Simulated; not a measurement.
# What AgH3Pb in R-3c, a phase reached by a soft mode distorts into

Aim: this structure of AgH3Pb in R-3c, a phase reached by a soft mode is to be tested for unstable modes, and one is followed downhill.

Calculated with an electronic-structure code; DFT PBEsol, scalar-relativistic, plane waves, PAW; PAW set soft_1.

Report form: the programs' logs are mostly left out.

The structure was built from a prototype and need not be the compound's stable phase.

In doubt: the program warns that the response may not be converged on this k-mesh (step 8), which bears on the force constants and all frequencies.

## (1) Starting point

The structure is trigonal, space group R-3c (No. 167). The conventional cell has a = 5.415 Å, b = 5.415 Å, c = 17.226 Å, α = 90.00°, β = 90.00°, γ = 120.00°. Nearest to Ag lie 3 H at 1.77 Å. Pb has 6 H at 2.32 Å nearest. H has 1 Ag at 1.77 Å and 2 Pb at 2.32 Å nearest. Farther neighbours are not listed.

## (2) Modes at Γ

This phase was reached earlier by freezing in an unstable mode of a structure of higher symmetry and relaxing. Its zone-centre modes can show that it is still unstable.

input.yaml

```yaml
crystal:
  lattice:
    - [2.7075276777, 1.5631918335, 5.7419788833]
    - [-2.7075276777, 1.5631918335, 5.7419788833]
    - [0.0, -3.1263836671, 5.7419788833]
  atoms:
    - { symbol: Ag, position: [0.75, 0.75, 0.75] }
    - { symbol: Ag, position: [0.25, 0.25, 0.25] }
    - { symbol: Pb, position: [0.5, 0.5, 0.5] }
    - { symbol: Pb, position: [0.0, 0.0, 0.0] }
    - { symbol: H, position: [0.0760543233, 0.75, 0.4239456767] }
    - { symbol: H, position: [0.9239456767, 0.25, 0.5760543233] }
    - { symbol: H, position: [0.4239456767, 0.0760543233, 0.75] }
    - { symbol: H, position: [0.5760543233, 0.9239456767, 0.25] }
    - { symbol: H, position: [0.25, 0.5760543233, 0.9239456767] }
    - { symbol: H, position: [0.75, 0.4239456767, 0.0760543233] }
kpoints:
  mp_grid: { grid: [9, 9, 9] }
hamiltonian:
  xc: pbesol
  pseudopotentials: { kind: paw, paw: { folder: soft_1 }, xc_functional: pbe }
scf:
  occupations: { method: methfessel_paxton, width: 0.2 }
output:
  eigenvalues: true
phonons:
  method: dfpt
```

The run is started by

```sh
> dft run input.yaml --threads 4 --pin off --max-ram 16384MiB --backend cpu --events-out ev --progress --plain --runs-dir out
```

Elapsed: 10 min, on 4 threads of Arm Neoverse V1, shared host; peak memory 6 GiB; 40 min of CPU time.

This step gave:

```yaml
volume_per_atom: 14.58 Å³
gap_on_the_k_mesh: 0 eV
sum_rule_residual_before_enforcement: 2.05e-5 eV/Å²
point_group: -3m
highest_optical_mode_at_the_zone_centre_no_lo_to_term: 1331 cm⁻¹
lowest_optical_zone_centre_mode: -321.1 cm⁻¹
```

Patterns of degenerate modes are one choice out of their space. The modes at Γ (shares of kinetic energy by element, %) (negative means imaginary):

```tsv
mode	frequency (cm⁻¹)	symmetry	Ag %	Pb %	H %
1	-321.1	Eu	0	0	100
2	-321.1	Eu	0	0	100
3	-50.0	A2u	23	10	66
4	0.0	acoustic	34	65	1
5	0.0	acoustic	34	65	1
6	0.0	acoustic	34	65	1
7	28.5	A2g	99	0	1
8	31.1	Eu	26	73	1
9	31.1	Eu	26	73	1
10	64.5	A2u	42	24	34
11	65.7	Eg	99	0	1
12	65.7	Eg	99	0	1
13	85.6	Eu	40	60	0
14	85.6	Eu	40	60	0
15	89.1	A1u	0	100	0
16	242.3	Eg	0	0	100
17	242.3	Eg	0	0	100
18	364.6	Eu	0	1	99
19	364.6	Eu	0	1	99
20	410.8	A2g	1	0	99
21	447.1	A2u	1	0	99
22	774.5	A2g	0	0	100
23	828.8	Eg	0	0	100
24	828.8	Eg	0	0	100
25	1222.6	Eu	1	0	99
26	1222.6	Eu	1	0	99
27	1277.7	Eg	1	0	99
28	1277.7	Eg	1	0	99
29	1318.5	A1u	0	0	100
30	1331.2	A1g	0	0	100
```

Displacements in mode 2 (-321.1 cm⁻¹), the largest set to 1:
```
Ag1  0.00  0.00  0.00
Ag2  0.00  0.00  0.00
Pb3  0.00  0.00  0.00
Pb4  0.00  0.00  0.00
H5  -0.03  0.02  1.00
H6  -0.03  0.02  1.00
H7   0.00  0.00 -0.02
H8   0.00  0.00 -0.02
H9  -0.03 -0.02 -0.98
H10 -0.03 -0.02 -0.98
```

Displacements in mode 20 (410.8 cm⁻¹), the largest set to 1:
```
Ag1  0.00  0.00  0.02
Ag2  0.00  0.00 -0.02
Pb3  0.00  0.00  0.00
Pb4  0.00  0.00  0.00
H5   0.87 -0.50 -0.75
H6  -0.87  0.50  0.75
H7   0.00  1.00 -0.75
H8   0.00 -1.00  0.75
H9   0.87  0.50  0.75
H10 -0.87 -0.50 -0.75
```

Before it was imposed, the acoustic sum rule was missed by 2.0e-5 eV/Å². Small misses are needed for a sound result but don't prove that mesh and cutoff are converged. The lowest optical mode is imaginary, 321.1i cm⁻¹, so the energy falls along it.

## (3) The mode frozen in, largest atomic shift 0 Å

The mode followed lies at Γ with frequency 321.1i cm⁻¹ and is 2-fold degenerate, the softest among the wavevectors solved. At small amplitude the distorted cell has space group no. 9 by a symmetry search on the positions. The undistorted cell that holds it gives the zero of energy on the same k mesh.

input.yaml, as its differences from that of step 2:

```diff
@@ -24,4 +24,4 @@
 output:
+  forces: true
+  stress: true
   eigenvalues: true
-phonons:
-  method: dfpt
```

The job ended after 7.7 s (4 threads; peak memory 0.74 GiB; 30 s of CPU time).

This step gave:

* pressure: 5.20e-4 GPa
* energy from the undistorted cell: 0 meV/atom

The run ends at a pressure of 0.00 GPa.

## (4) The mode frozen in, largest atomic shift 0.32 Å

The atoms are moved along the unstable eigenvector, the largest shift by 0.32 Å, with the cell fixed.

input.yaml, the sections that differ from step 3:

```yaml
crystal:
  lattice:
    - [2.7075276777, 1.5631918335, 5.7419788833]
    - [-2.7075276777, 1.5631918335, 5.7419788833]
    - [0.0, -3.1263836671, 5.7419788833]
  atoms:
    - { symbol: Ag, position: [0.7498457254, 0.7500771373, 0.7500771373] }
    - { symbol: Ag, position: [0.2498457254, 0.2500771373, 0.2500771373] }
    - { symbol: Pb, position: [0.5000623149, 0.5000180523, 0.4999196328] }
    - { symbol: Pb, position: [6.23149e-05, -8.03672e-05, 1.80523e-05] }
    - { symbol: H, position: [0.0673657301, 0.7394613654, 0.415326853] }
    - { symbol: H, position: [0.9152570836, 0.2394613654, 0.5674354995] }
    - { symbol: H, position: [0.4152570836, 0.0674354995, 0.7394613654] }
    - { symbol: H, position: [0.5673657301, 0.915326853, 0.2394613654] }
    - { symbol: H, position: [0.2710772692, 0.5933617402, 0.9412530936] }
    - { symbol: H, position: [0.7710772692, 0.4412530936, 0.0933617402] }
# kpoints, hamiltonian, scf, output: as in step 3
```

The job ended after 31 s (4 threads; peak memory 1.2 GiB; 2 min of CPU time).

This step gave:

```
pressure                         : -0.1732 GPa
gap on the k-mesh                : 0.1498 eV
energy from the undistorted cell : -3.446 meV/atom
```

The energy, extrapolated to zero smearing, is -3.45 meV/atom against the undistorted cell.

The run ends at a pressure of -0.17 GPa, with forces up to 0.15 eV/Å.

## (5) Energy along the mode, all amplitudes (two of the runs are shown above)

An imaginary frequency means negative curvature, so the energy should fall and then rise again as anharmonic terms take over.

Numbers from this step:

```yaml
depth_at_the_lowest_point_sampled: 3.446 meV/atom
largest_atomic_shift_at_that_point: 0.32 Å
```

The energy from the parent by largest atomic shift:

```tsv
largest atomic shift (Å)	energy from the parent (meV/atom)
0.000	0
0.040	-0.091
0.080	-0.357
0.140	-1.03
0.220	-2.21
0.320	-3.45
0.450	-2.99
0.600	3.13
```

Displacement at unit largest shift by atom:

```tsv
atom	x (Å)	y (Å)	z (Å)	size
Ag1	-0.002	-0.001	0.000	0.002
Ag2	-0.002	-0.001	0.000	0.002
Pb3	0.000	0.001	0.000	0.001
Pb4	0.001	0.000	0.000	0.001
H5	0.016	-0.010	-0.500	0.500
H6	0.016	-0.010	-0.500	0.500
H7	-0.001	0.018	-0.500	0.500
H8	-0.001	0.018	-0.500	0.500
H9	0.032	0.018	0.999	1.000
H10	0.032	0.018	0.999	1.000
```

The lowest of the steps tried is at 0.32 Å, 3.45 meV/atom below the parent; the bottom of the well need not coincide with a step.

## (6) Relaxation from the frozen mode

Starting from the lowest point found, all atoms and the cell are let go, so that strain and other modes of the same symmetry can join in.

input.yaml, as its differences from that of step 4:

```diff
@@ -27 +27,6 @@
   eigenvalues: true
+relax:
+  adjacent_minimum: "off"
+  f_tol: 0.002
+  max_steps: 120
+  cell: { stress_tol: 0.03 }
```

The job ended after 18 min (4 threads; peak memory 1.4 GiB; 71 min of CPU time).

Relaxation path (22 of 30):

```tsv
step	energy less that of the first step (eV)	largest force component (eV/Å)	pressure (GPa)	volume (Å³)
1	0.0000	0.1478	-0.17	145.81
2	-0.0226	0.0872	-0.29	146.94
4	-0.1504	0.2652	-0.15	143.68
5	-0.0722	0.7769	1.66	140.01
7	-0.2038	0.0856	0.06	140.96
8	-0.2105	0.0576	0.04	142.04
9	-0.2112	0.0435	-0.03	142.67
11	-0.2167	0.0172	-0.10	143.63
12	-0.2144	0.0976	-0.27	144.16
13	-0.2192	0.0276	-0.05	143.04
15	-0.2210	0.0062	-0.01	143.14
16	-0.2210	0.0205	-0.05	143.02
18	-0.2212	0.0022	0.00	142.96
19	-0.2212	0.0012	0.00	142.97
20*	-0.2348	0.0014	0.13	142.97
22	-0.2419	0.0685	-0.11	144.19
23	-0.2421	0.0216	-0.12	144.86
24	-0.2420	0.0233	0.02	144.69
26	-0.2427	0.0184	-0.06	144.50
27	-0.2431	0.0047	0.00	144.57
29	-0.2431	0.0012	0.00	144.59
30*	-0.2444	0.0014	0.00	144.59
```

Relaxation steps marked * repeat the geometry before them on a plane-wave basis chosen anew for their cell, so energy and pressure can jump there. Other such steps can lie between the rows shown. Relaxation steps 5, 12, 16, 24, 26 were tried and not accepted.

Forces are held to the 2 operations that the run works with; a distortion that breaks them can't arise in this run.

```tsv
cell as run	before	after	change
a (Å)	6.538	7.791	+19.2 %
b (Å)	6.538	7.250	+10.9 %
c (Å)	6.538	7.250	+10.9 %
α (°)	48.93	39.19	-19.9 %
β (°)	48.93	38.62	-21.1 %
γ (°)	48.93	38.62	-21.1 %
volume (Å³/atom)	14.58	14.46	-0.8 %
```

The atoms that moved most (Å, as changes of fractional coordinates times the final cell):

```tsv
atom	dx	dy	dz	length
H9	0.449	-0.048	0.592	0.745
H10	0.183	0.413	0.592	0.745
H6	0.005	-0.045	-0.567	0.569
H7	-0.036	0.027	-0.567	0.569
Ag2	-0.236	-0.042	-0.047	0.244
Ag1	-0.155	-0.183	-0.047	0.244
H5	-0.110	0.014	-0.031	0.115
H8	-0.043	-0.102	-0.031	0.115
```

This step gave:

| Property | Result |
| --- | --- |
| pressure | 0.001304 GPa |
| volume per atom | 14.46 Å³ |
| gap on the k-mesh | 0.9398 eV |

The distorted start has space group Cc; the relaxation ends in Cc.

## (7) The new phase in its own primitive cell

The relaxed structure is symmetrised, reduced to its primitive cell and relaxed tightly, as its phonons need.

input.yaml

```yaml
crystal:
  lattice:
    - [4.3692887186, -2.4313639397, 0.0]
    - [4.3692887186, 2.4313639397, 0.0]
    - [-3.7924819224, 0.0, 6.805232176]
  atoms:
    - { symbol: Ag, position: [0.2575473723, 0.790947948, 0.2455455282] }
    - { symbol: Ag, position: [0.790947948, 0.2575473723, 0.7455455282] }
    - { symbol: Pb, position: [0.0251241527, 0.4885785182, 0.5081448222] }
    - { symbol: Pb, position: [0.4885785182, 0.0251241527, 0.0081448222] }
    - { symbol: H, position: [0.2619575691, 0.4103575297, 0.2185337281] }
    - { symbol: H, position: [0.7016568664, 0.5466768232, 0.6391866195] }
    - { symbol: H, position: [0.5466768232, 0.7016568664, 0.1391866195] }
    - { symbol: H, position: [0.4103575297, 0.2619575691, 0.7185337281] }
    - { symbol: H, position: [0.0280281338, 0.9855169634, 0.888589302] }
    - { symbol: H, position: [0.9855169634, 0.0280281338, 0.388589302] }
kpoints:
  mp_grid: { grid: [6, 6, 4] }
hamiltonian:
  xc: pbesol
  pseudopotentials: { kind: paw, paw: { folder: soft_1 }, xc_functional: pbe }
scf:
  occupations: { method: fixed }
output:
  forces: true
  stress: true
  eigenvalues: true
relax:
  adjacent_minimum: "off"
  f_tol: 0.001
  max_steps: 60
  cell: { stress_tol: 0.01 }
```

Elapsed: 56 s, on 4 threads; peak memory 0.62 GiB.

The steps of the relaxation:

```tsv
step	energy less that of the first step (eV)	largest force component (eV/Å)	pressure (GPa)	volume (Å³)
1	0.0000	0.0021	0.01	144.59
2	0.0001	0.0045	0.00	144.73
3	0.0000	0.0012	0.00	144.70
4	0.0000	0.0010	0.00	144.70
5	0.0000	0.0007	0.00	144.72
6	0.0000	0.0006	0.00	144.72
7*	0.0000	0.0006	0.00	144.72
```

Relaxation steps marked * repeat the geometry before them on a plane-wave basis chosen anew for their cell, so energy and pressure can jump there.

The run keeps the 2 symmetry operations that it works with, so distortions that break them were not tested.

```tsv
cell as run	before	after	change
a (Å)	5.000	4.999	-0.0 %
b (Å)	5.000	4.999	-0.0 %
c (Å)	7.791	7.806	+0.2 %
α (°)	115.17	115.20	+0.0 %
β (°)	115.17	115.20	+0.0 %
γ (°)	58.19	58.16	-0.0 %
volume (Å³/atom)	14.46	14.47	+0.1 %
```

Numbers from this step:

```yaml
pressure: 2.47e-4 GPa
gap_on_the_k_mesh: 0.9681 eV
volume_per_atom: 14.47 Å³
direct_gap_on_mesh: 1.733 eV
```

The largest force component left is 0.55 meV/Å and the pressure is 0.000 GPa, within the tolerances set. The cell now holds 14.47 Å³/atom.

## (8) Modes of the new phase

A relaxed structure may still be a saddle point, so its zone-centre modes are computed. The response to a homogeneous field gives the Born charges and the dielectric tensor.

input.yaml

```yaml
crystal:
  lattice:
    - [4.3686668896, -2.4297065641, -0.0036495854]
    - [4.3686668896, 2.4297065641, -0.0036495854]
    - [-3.797626467, 0.0, 6.8204448795]
  atoms:
    - { symbol: Ag, position: [0.2573287838, 0.7909467688, 0.2454052158] }
    - { symbol: Ag, position: [0.7909467688, 0.2573287838, 0.7454052158] }
    - { symbol: Pb, position: [0.0250991573, 0.4887738496, 0.5085513656] }
    - { symbol: Pb, position: [0.4887738496, 0.0250991573, 0.0085513656] }
    - { symbol: H, position: [0.2614993463, 0.4103287638, 0.2183080957] }
    - { symbol: H, position: [0.7023414011, 0.5462753106, 0.6392955738] }
    - { symbol: H, position: [0.5462753106, 0.7023414011, 0.1392955738] }
    - { symbol: H, position: [0.4103287638, 0.2614993463, 0.7183080957] }
    - { symbol: H, position: [0.0283562976, 0.9854421978, 0.8884397492] }
    - { symbol: H, position: [0.9854421978, 0.0283562976, 0.3884397492] }
kpoints:
  mp_grid: { grid: [6, 6, 4] }
hamiltonian:
  xc: pbesol
  pseudopotentials: { kind: paw, paw: { folder: soft_1 }, xc_functional: pbe }
scf:
  occupations: { method: fixed }
output:
  eigenvalues: true
phonons:
  method: dfpt
  dielectric: true
  rigid_motions: translations
```

Run time: 7.3 min. Hardware: 4 threads; peak memory 3.6 GiB.

This step gave:

- sum-rule residual before enforcement: 2.49e-5 eV/Å²
- miss of the charge sum rule: 0.01383 e
- estimated error of the dielectric tensor: 0.06022
- estimated error of the Born charges: 0.02619 e
- point group: m
- highest optical mode at the zone centre (no LO-TO term): 1486 cm⁻¹
- lowest optical zone-centre mode: 29.55 cm⁻¹
- mean high-frequency dielectric constant: 12.31
- largest Born charge (third of the trace): 2.506 e
- mean static dielectric constant: 19.68
- top of the zone-centre spectrum with the field: 1487 cm⁻¹

Patterns of degenerate modes are one choice out of their space. Modes at Γ, with each element's share of the kinetic energy:

```tsv
mode	frequency (cm⁻¹)	symmetry	Ag %	Pb %	H %
1	0.0	acoustic	34	65	1
2	0.0	acoustic	34	65	1
3	0.0	acoustic	34	65	1
4	29.6	A''	86	10	4
5	44.9	A''	21	78	1
6	49.8	A'	44	55	1
7	50.0	A''	73	25	2
8	54.6	A'	45	55	1
9	59.8	A'	73	25	2
10	67.7	A''	50	50	1
11	75.2	A''	30	70	1
12	76.5	A'	65	33	1
13	300.6	A''	1	0	98
14	303.2	A'	1	0	99
15	309.8	A''	2	0	98
16	365.2	A'	1	0	98
17	455.8	A'	0	0	100
18	501.5	A''	0	1	99
19	697.8	A'	1	0	99
20	727.3	A''	0	1	99
21	743.1	A'	0	0	100
22	786.4	A''	1	0	99
23	882.5	A'	0	0	99
24	883.8	A''	0	0	99
25	1152.8	A'	0	0	100
26	1154.2	A''	0	0	100
27	1382.4	A''	1	0	99
28	1407.8	A'	1	0	99
29	1446.2	A'	0	0	100
30	1486.4	A''	0	0	100
```

Displacements in mode 4 (29.6 cm⁻¹), the largest set to 1:
```
Ag1  0.27 -0.36 -0.63
Ag2 -0.27 -0.36  0.63
Pb3  0.02  0.19 -0.02
Pb4 -0.02  0.19  0.02
H5  -0.01 -0.16  0.68
H6  -0.19 -0.68  0.33
H7   0.19 -0.68 -0.33
H8   0.01 -0.16 -0.68
H9  -0.92  0.37  1.00
H10  0.92  0.37 -1.00
```

Displacements in mode 17 (455.8 cm⁻¹), the largest set to 1:
```
Ag1  0.00  0.00  0.00
Ag2  0.00  0.00  0.00
Pb3  0.00 -0.01  0.00
Pb4  0.00  0.01  0.00
H5   0.37 -0.96  1.00
H6   0.05  0.13  0.16
H7   0.05 -0.13  0.16
H8   0.37  0.96  1.00
H9  -0.03 -0.73 -0.96
H10 -0.03  0.73 -0.96
```

Optical modes at the zone centre, without and with the macroscopic field of the longitudinal modes; each column is sorted by frequency, so a row need not hold one and the same mode. Modes with and without the field, by row:

```tsv
rank among optical modes	no field (cm⁻¹)	q along (1, 0, 0) (cm⁻¹)	q along (0, 1, 0) (cm⁻¹)	q along (0, 0, 1) (cm⁻¹)
1	29.6	29.6	29.6	29.6
2	44.9	44.9	44.9	44.9
3	49.8	49.9	49.8	50
4	50	50	50	52.7
5	54.6	54.7	54.6	54.6
6	59.8	60.9	59.8	62
7	67.7	67.7	67.8	67.7
8	75.2	75.2	75.2	75.2
9	76.5	80.3	76.5	78.4
10	300.6	300.6	300.6	300.6
11	303.2	304.6	303.2	304.6
12	309.8	309.8	313.5	309.8
13	365.2	383.6	365.2	388.2
14	455.8	455.8	455.8	455.8
15	501.5	501.5	517.2	501.5
16	697.8	699.4	697.8	727.3
17	727.3	727.3	743.1	733.6
18	743.1	786.4	773.6	774
19	786.4	802.2	797.4	786.4
20	882.5	883.8	882.5	883.8
21	883.8	885.5	888.6	892.8
22	1153	1154	1153	1154
23	1154	1164	1184	1170
24	1382	1382	1383	1382
25	1408	1410	1408	1414
26	1446	1453	1446	1454
27	1486	1486	1487	1486
```

Born charge (rows field, columns displacement) (e), principal values of the symmetric part by kind of site:

```tsv
atom	atoms with these values	low	middle	high	mean
Ag1	2	-0.17	0.17	0.63	0.21
Pb3	2	2.27	2.48	2.77	2.51
H5	2	-2.05	-0.90	-0.45	-1.14
H6	2	-1.52	-0.46	-0.42	-0.80
H9	2	-1.31	-0.63	-0.40	-0.78
```

In full for H6:

```
-0.86  0.26  0.30
 0.31 -0.62 -0.35
 0.61 -0.20 -0.92
```

High-frequency dielectric tensor:

```
11.70  0.00  0.65
 0.00 12.45  0.00
 0.65  0.00 12.77
```

Static dielectric tensor (ions relaxed, fixed cell):

```
18.27  0.00  1.76
 0.00 16.93  0.00
 1.76  0.00 23.84
```

Transverse modes. Infrared lines, with heights relative to the strongest:

```tsv
position (cm⁻¹)	lines merged	relative intensity
30	1	0.0
45	1	0.0
50	2	0.6
55	1	0.0
60	1	0.5
68	1	0.0
75	1	0.0
76	1	1.0
301	1	0.1
303	1	2.8
310	1	3.2
365	1	39
456	1	0.0
502	1	22
698	1	100
727	1	85
743	1	95
786	1	4.2
882	1	16
884	1	5.9
1153	1	58
1154	1	59
1382	1	1.2
1408	1	25
1446	1	31
1486	1	1.6
```

Before it was imposed, the acoustic sum rule was missed by 2.5e-5 eV/Å² and the charge sum rule by 0.014 e. Small misses are needed for a sound result but don't prove that mesh and cutoff are converged. The lowest optical mode is real, 29.6 cm⁻¹.

The log warns of the k mesh: “the force constants stand on the 6×6×4 k-mesh, whose period is 10.12 times the interband length at k = (0.0000, -0.5000, 0.0000), direct gap 1.999 eV, under 14: take them and everything formed from them as unconverged”.

## (9) Results

- unstable mode of the parent: q = (0, 0, 0), 321i cm⁻¹
- depth at the lowest point sampled: 3.45 meV/atom
- largest atomic shift at that point: 0.32 Å
- space group reached (within 0.01 Å): Cc
- energy gained over the parent (first relaxation, on the mesh of the frozen mode): 27.8 meV/atom
- volume per atom, phase reached: 14.5 Å³
- gap on the k-mesh, phase reached: 0.968 eV
- lowest optical zone-centre mode, phase reached: 29.6 cm⁻¹
- highest optical mode at the zone centre (no LO-TO term), phase reached: 1486 cm⁻¹

Along this mode the structure falls into Cc, 27.8 meV/atom below the parent. At the parent's cell the well is 3.446 meV/atom deep on the steps tried, with its lowest point at a shift of 0.32 Å. Relaxing atoms and cell changes the gain by +24.40 meV/atom against the lowest step (energies at zero smearing). Most of the total comes from this relaxation. The new phase has no imaginary mode at the zone centre of its cell; other wavevectors were not checked. Of the 2 patterns followed to their end from this parent, this one reaches the lowest energy. Each path keeps the symmetry of its pattern, so a lower phase may lie along a pattern not tried. With the field response the log warns that the k mesh is coarse for the force constants too, so the frequencies may not be converged. With no gap, or one that is small against the smearing, the frequencies hang on the k mesh and the smearing, most of all near Kohn anomalies. Spin-orbit coupling is left out, which can matter for the heavy elements here. The PAW files were made for PBE and serve the other functionals too. The starting cell was built on a prototype and not taken from a measurement, so the phase need not exist.

[Logs are printed without paths, hosts, clocks, repeated set-up lines and the standing remarks that a program may print on its own settings, such as how far it seeks lower states.]

[Hosts, paths, dates, database ids (printed as entryN), source tags and the programs' standing remarks are cut or masked in the printed files.]
